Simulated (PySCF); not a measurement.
Gas-phase reaction: 2 SiCl4 + 2 C2F5 ⇌ 2 SiF4 + 2 C2Cl4 + F2

Computed with PySCF and rigid-rotor harmonic-oscillator thermochemistry at 1 bar. † marks an energy on the PBE0/def2-TZVP geometry and frequencies. MP2 freezes the core. Open shells (unrestricted): C2F5 (multiplicity 2); the rest are closed-shell singlets. B3LYP is the form with VWN-RPA correlation. C2F5: computed as isolated molecules; such fragments, hydroxides, amides, oligomers or adducts are transient or little studied in the gas. MP2 isn't extrapolated to the basis-set limit; its ΔH°(298 K) is 67.2 kJ in def2-SVP and -147.5 kJ in def2-TZVPP. The harmonic model lacks anharmonicity and excited electronic states, which grow with temperature; levels with a mode under 35 cm⁻¹ are left out. Internal rotation in C2F5 is treated as a harmonic vibration of one conformer, which makes the entropy rough. Soft modes under 120 cm⁻¹ make the harmonic entropy rough for C2Cl4.

ΔH° and ΔS° at 298 K: B3LYP/def2-TZVP† -74 kJ, 105 J/K; BLYP/def2-TZVP† -120 kJ, 105 J/K; HF/def2-TZVP† 133 kJ, 105 J/K; M06-2X/def2-TZVP† -70 kJ, 105 J/K; MP2/def2-TZVPP† -148 kJ, 105 J/K; PBE/def2-TZVP† -40 kJ, 105 J/K.

Problem. With the heat capacities included, give log10 K (1 bar) at 500, 800, 1000, 1400, 2000 K from B3LYP/def2-TZVP†, BLYP/def2-TZVP†, HF/def2-TZVP†, M06-2X/def2-TZVP†, MP2/def2-TZVPP†, PBE/def2-TZVP†.

Solution. 
```tsv
T (K)	B3LYP/def2-TZVP†	BLYP/def2-TZVP†	HF/def2-TZVP†	M06-2X/def2-TZVP†	MP2/def2-TZVPP†	PBE/def2-TZVP†
500	13.2	18.0	-8.4	12.8	20.9	9.7
800	10.3	13.2	-3.2	10.0	15.1	8.1
1000	9.3	11.6	-1.5	9.0	13.1	7.5
1400	8.1	9.8	0.4	7.9	10.8	6.8
2000	7.1	8.3	1.7	7.0	9.0	6.2
```
